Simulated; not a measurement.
H3AlB, SMILES `[BH-][AlH2]` (near-degenerate singlet) (charge -1, multiplicity 1). This singlet lies within 0.05 eV of the relaxed triplet at the level frozen-core CCSD(T)/aug-cc-pVTZ // PBE0-D3(BJ)/def2-TZVPD.

Method: the program with frozen-core fic-MRCISD+Q@CASSCF(10e,11o)/aug-cc-pVTZ // PBE0-D3(BJ)/def2-TZVPD.

Input for the program:
```yaml
crystal:
  periodic: [false, false, false]
  atoms:
    - { symbol: B, position_ang: [1.28446, -0.116644, -0.021939] }
    - { symbol: Al, position_ang: [-0.678938, 0.062393, 0.010795] }
    - { symbol: H, position_ang: [2.47832, -0.222929, -0.054497] }
    - { symbol: H, position_ang: [-1.417035, 1.478957, 0.289335] }
    - { symbol: H, position_ang: [-1.666808, -1.201776, -0.223694] }
basis:
  gaussian: { orbitals: aug-cc-pVTZ }
correlation:
  method: fic_mrcisd_q
  active_space:
    window: { electrons: 10, orbitals: 11 }
    shells:
      - { species: Al, l: p, shell: 3 }
      - { species: Al, l: s, shell: 3 }
      - { species: B, l: p, shell: 2 }
      - { species: B, l: s, shell: 2 }
      - { species: H, l: s, shell: 1 }
total_charge: -1
```

Output:

```
Functional definition: HF
1892 factors; integrals over basis functions are off by at most 2.1e-7 eV
mean field evaluation 1: about -7298.3319 eV, gradient 1.4e1 eV
mean field evaluation 2: about -7298.3342 eV, gradient 1.4e1 eV
mean field evaluation 4: about -7299.7208 eV, gradient 1.8e0 eV
mean field evaluation 8: about -7299.7542 eV, gradient 1.8e-1 eV
mean field evaluation 16: about -7298.8823 eV, gradient 5.6e0 eV
mean field -7299.75486289 eV, -268.2610432598 hartree, gradient 4.4e-6 eV, S^2 0.000000; 2 other end points of the search recorded, 0 dependent functions left out; unrestricted orbitals would lower it
reference -7299.75486289 eV, -268.2610432598 hartree; 11, 11 occupied and 154, 154 virtual orbitals, 1892 factors
state -7302.30971111 eV, -268.3549322000 hartree
contracted CI cycle   1: correlation 0.00000000 eV, 0.0000000000 hartree, residual 1.61e1 eV
contracted CI cycle   2: correlation -3.57059891 eV, -0.1312170896 hartree, residual 3.72e0 eV
contracted CI cycle   3: correlation -3.77236570 eV, -0.1386318826 hartree, residual 1.03e0 eV
contracted CI cycle   4: correlation -3.78708367 eV, -0.1391727580 hartree, residual 2.91e-1 eV
contracted CI cycle   5: correlation -3.78822930 eV, -0.1392148590 hartree, residual 9.04e-2 eV
contracted CI cycle   6: correlation -3.78833641 eV, -0.1392187953 hartree, residual 2.79e-2 eV
contracted CI cycle   7: correlation -3.78834748 eV, -0.1392192019 hartree, residual 9.76e-3 eV
contracted CI cycle   8: correlation -3.78834889 eV, -0.1392192538 hartree, residual 3.47e-3 eV
contracted CI cycle   9: correlation -3.78834908 eV, -0.1392192609 hartree, residual 1.28e-3 eV
state -7302.30971111 eV, -268.3549322000 hartree; corrected -7306.41084752 eV, -268.5056461832 hartree
Total energy: -7306.41084752 eV, -268.5056461832 hartree
Checks for a lower state left out: starts, orbital_swaps
```
